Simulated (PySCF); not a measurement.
Gas-phase reaction: B3N3Cl3H3 + NH3 ⇌ 3 BH2Cl + 4 N

Computed with PySCF (xtb for GFN2) and rigid-rotor harmonic-oscillator thermochemistry at 1 bar. † marks an energy on the PBE0/def2-TZVP geometry and frequencies; other levels use their own. MP2 freezes the core. Open shells (unrestricted): N (multiplicity 4); the rest are closed-shell singlets. GFN2 has no spin-polarisation term. BH2Cl: computed as isolated molecules; such fragments, hydroxides, amides, oligomers or adducts are transient or little studied in the gas. MP2 isn't extrapolated to the basis-set limit.

PBE0/def2-TZVP gives ΔH°(298 K) = 2722 kJ.

What do HF/def2-TZVP†, MP2/def2-TZVPP†, GFN2-xTB give?

HF/def2-TZVP†: 1595 kJ; MP2/def2-TZVPP†: 2699 kJ; GFN2-xTB: 3808 kJ. For scale, ΔH°(298 K) is 2722 kJ at this level, 2723 kJ at ωB97M-V/def2-TZVP†, and runs from 1514 to 3808 kJ over the 18 levels computed († marks an energy on the PBE0/def2-TZVP geometry).
